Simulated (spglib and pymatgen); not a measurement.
Space group R3, hexagonal axes (No. 146); a = b = 6.9834 Å, c = 8.5102 Å, α = β = 90.00°, γ = 120.00°

| atom | site | symmetry | x | y | z |
|---|---|---|---|---|---|
| Al | 9b | 1 | 0.4403 | 0.0656 | 0.2173 |
| Ge | 3a | 3. | 0.0000 | 0.0000 | 0.3457 |
| Pd | 3a | 3. | 0.0000 | 0.0000 | 0.6483 |
| Pd | 9b | 1 | 0.2340 | 0.2632 | 0.1178 |

Problem. Generate every atomic position in the conventional cell.

Solution. 24 atoms, in fractional coordinates:

| atom | x | y | z |
|---|---|---|---|
| Al | 0.1070 | 0.3989 | 0.5506 |
| Al | 0.2677 | 0.0414 | 0.8840 |
| Al | 0.2920 | 0.8930 | 0.5506 |
| Al | 0.4403 | 0.0656 | 0.2173 |
| Al | 0.6011 | 0.7080 | 0.5506 |
| Al | 0.6253 | 0.5597 | 0.2173 |
| Al | 0.7736 | 0.7323 | 0.8840 |
| Al | 0.9344 | 0.3747 | 0.2173 |
| Al | 0.9586 | 0.2264 | 0.8840 |
| Ge | 0.0000 | 0.0000 | 0.3457 |
| Ge | 0.3333 | 0.6667 | 0.0124 |
| Ge | 0.6667 | 0.3333 | 0.6790 |
| Pd | 0.0000 | 0.0000 | 0.6483 |
| Pd | 0.3333 | 0.6667 | 0.3150 |
| Pd | 0.6667 | 0.3333 | 0.9816 |
| Pd | 0.0292 | 0.7660 | 0.1178 |
| Pd | 0.0701 | 0.6375 | 0.7845 |
| Pd | 0.2340 | 0.2632 | 0.1178 |
| Pd | 0.3625 | 0.4327 | 0.7845 |
| Pd | 0.4035 | 0.3041 | 0.4511 |
| Pd | 0.5673 | 0.9299 | 0.7845 |
| Pd | 0.6959 | 0.0993 | 0.4511 |
| Pd | 0.7368 | 0.9708 | 0.1178 |
| Pd | 0.9007 | 0.5965 | 0.4511 |

Coordinates from mp-1228473 of the Materials Project (computed, not measured). Analysis: spglib and pymatgen, 0.01 Å.
